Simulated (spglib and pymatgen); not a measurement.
Space group C2/m (No. 12); a = 10.4311 Å, b = 6.7422 Å, c = 6.7249 Å, α = γ = 90.00°, β = 108.68°

```json
[
 {"atom": "Cs", "site": "4i", "symmetry": "m", "x": "0.1901", "y": "0.0000", "z": "0.5899"},
 {"atom": "Cs", "site": "4i", "symmetry": "m", "x": "0.3841", "y": "0.0000", "z": "0.1572"},
 {"atom": "Ir", "site": "2a", "symmetry": "2/m", "x": "0.0000", "y": "0.0000", "z": "0.0000"},
 {"atom": "O", "site": "8j", "symmetry": "1", "x": "0.1066", "y": "0.2020", "z": "0.1819"}
]
```

**Question.** Which reflections appear in the electron diffraction pattern down [110]?

**Answer.** one of each Friedel pair, out to 0.54 1/Å (kinematic intensities, thin crystal, no double diffraction; above 0.5 % of the strongest):

```
hkl      g (1/Å)  d (Å)  I (%)
-------  -------  -----  -----
001        0.157  6.371    3.2
1 -1 0     0.180  5.569    0.9
1 -1 1     0.259  3.862    2.2
002        0.314  3.185    1.5
1 -1 -2    0.332  3.009    100
2 -2 -1    0.365  2.739    1.6
1 -1 2     0.389  2.572    4.9
2 -2 1     0.417  2.398     88
2 -2 -2    0.432  2.314    1.2
003        0.471  2.124    5.4
1 -1 -3    0.473  2.115    1.5
2 -2 2     0.518  1.931    5.4
3 -3 -1    0.533  1.876     41
1 -1 3     0.533  1.875     32
2 -2 -3    0.538  1.858    0.8
3 -3 0     0.539  1.856    1.1
```

Structure: Materials Project mp-561672, relaxed with DFT. Analysis: spglib and pymatgen, 0.01 Å.
